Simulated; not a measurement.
Migration barriers of vacancies in oxides: PBE bands (plane waves to 420 eV, PAW, climbing-image NEB) beside r2SCAN single points (500 eV) at the PBE geometries. Forward barriers of single hops from the lowest site run, static nuclei, no finite-size correction. The rows are a random draw from the bands that converged and passed our checks of state and shape. Saddle orders were checked for a part of the study's bands only and are not shown. Vacancies start on their lattice site; split forms were not set up. Charge states are imposed. Spin-orbit coupling is left out.

```json
[
 {"Defect": "In vacancy in bixbyite In2O3, charge -3", "Route": "a nearby In jumps into the vacancy", "Hop (Å), direction in the unit cell": "3.27 along (-0.24, 0.00, -0.21)", "End over start, densest mesh run (eV)": "0.09", "Cell and PBE mesh": "80 sites, 2×2×2 shifted", "r2SCAN k-points": "same mesh", "PBE (eV)": "2.10"},
 {"Defect": "O vacancy in corundum, charge +2", "Route": "a nearby O jumps into the vacancy", "Hop (Å), direction in the unit cell": "2.59 along (-0.31, -0.34, -0.16)", "End over start, densest mesh run (eV)": "0.00", "Cell and PBE mesh": "270 sites, Γ", "r2SCAN k-points": "same mesh", "PBE (eV)": "1.81"},
 {"Defect": "O vacancy in rutile SnO2, charge +2", "Route": "a nearby O jumps into the vacancy", "Hop (Å), direction in the unit cell": "2.77 along (0.10, -0.47, -0.48)", "End over start, densest mesh run (eV)": "0.00", "Cell and PBE mesh": "216 sites, one k-point at (0.250, 0.250, 0.250)", "r2SCAN k-points": "same mesh", "PBE (eV)": "1.21"},
 {"Defect": "O vacancy in tetragonal SrTiO3, charge +2", "Route": "a nearby O jumps into the vacancy", "Hop (Å), direction in the unit cell": "2.52 along (0.45, -0.03, 0.00)", "End over start, densest mesh run (eV)": "0.00", "Cell and PBE mesh": "160 sites, one k-point at (0.250, 0.250, 0.250)", "r2SCAN k-points": "same mesh", "PBE (eV)": "0.43"},
 {"Defect": "O vacancy in corundum, charge +2", "Route": "a nearby O jumps into the vacancy", "Hop (Å), direction in the unit cell": "2.32 along (-0.56, -0.28, 0.00)", "End over start, densest mesh run (eV)": "0.00", "Cell and PBE mesh": "270 sites, Γ", "r2SCAN k-points": "same mesh", "PBE (eV)": "0.90"},
 {"Defect": "O vacancy in monoclinic HfO2, charge +2", "Route": "a nearby O jumps into the vacancy", "Hop (Å), direction in the unit cell": "1.91 along (-0.36, -0.08, -0.13)", "End over start, densest mesh run (eV)": "0.62", "Cell and PBE mesh": "96 sites, 2×2×2 shifted", "r2SCAN k-points": "same mesh", "PBE (eV)": "0.70"},
 {"Defect": "Ga vacancy in beta Ga2O3, charge -3", "Route": "a nearby Ga jumps into the vacancy", "Hop (Å), direction in the unit cell": "3.00 along (-0.17, -0.48, -0.36)", "End over start, densest mesh run (eV)": "0.00", "Cell and PBE mesh": "120 sites, 2×2×2 shifted", "r2SCAN k-points": "same mesh", "PBE (eV)": "2.04"},
 {"Defect": "O vacancy in rutile SnO2, charge +2", "Route": "a nearby O jumps into the vacancy", "Hop (Å), direction in the unit cell": "3.23 along (0.00, 0.00, -1.00)", "End over start, densest mesh run (eV)": "0.00", "Cell and PBE mesh": "216 sites, one k-point at (0.250, 0.250, 0.250)", "r2SCAN k-points": "same mesh", "PBE (eV)": "2.12"}
]
```

**Question.** What does r2SCAN give for each row, and how does it differ from PBE over these rows?

**Answer.** In the order of the rows: 2.22, 1.98, 1.38, 0.46, 0.91, 0.68, 2.04, 2.32 eV. Against PBE it lies higher in 5 of 8 rows and lower in 0 (differences over 0.03 eV). The mean difference is +0.08 eV (median +0.08) and the mean size 0.09 eV; the largest, +0.20 eV, is in row 8.
